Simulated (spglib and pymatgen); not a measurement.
A powder of Sr5Ni2BiO10 is tetragonal.

Simulated powder pattern, Mo Kα, λ = 0.71073 Å (kinematic, ideal powder, no thermal factors, no anomalous dispersion; the 18 strongest lines at most, above 1 %, up to 2θ = 45°):

| 2θ (°) | I/Imax (%) |
|---|---|
| 7.95 | 13 |
| 10.19 | 11 |
| 11.69 | 24 |
| 13.51 | 14 |
| 14.07 | 100 |
| 15.28 | 73 |
| 18.05 | 17 |
| 20.45 | 32 |
| 21.07 | 11 |
| 21.68 | 37 |
| 23.73 | 20 |
| 25.12 | 14 |
| 25.63 | 10 |
| 25.94 | 41 |
| 28.35 | 17 |
| 30.85 | 12 |
| 33.41 | 12 |
| 34.60 | 13 |

**Question.** Index the lines and give the lattice centring and cell parameters.

**Answer.** Centring I, a = 5.345 Å, b = 5.345 Å, c = 18.126 Å, α = 90.00°, β = 90.00°, γ = 90.00°. Lines: 7.95° (101), 10.19° (103), 11.69° (112), 13.51° (006), 14.07° (114), 15.28° (200), 18.05° (008), 20.45° (206), 21.07° (118), 21.68° (220), 23.73° (208), 25.12° (1 1 10), 25.63° (226), 25.94° (314), 28.35° (228), 30.85° (400), 33.41° (3 1 10), 34.60° (420). The structure behind the pattern has space group I4/mmm (No. 139); the lines alone need not fix it.

Structure: Materials Project mp-1189753, relaxed with DFT. Worked out with spglib and pymatgen to 0.01 Å.
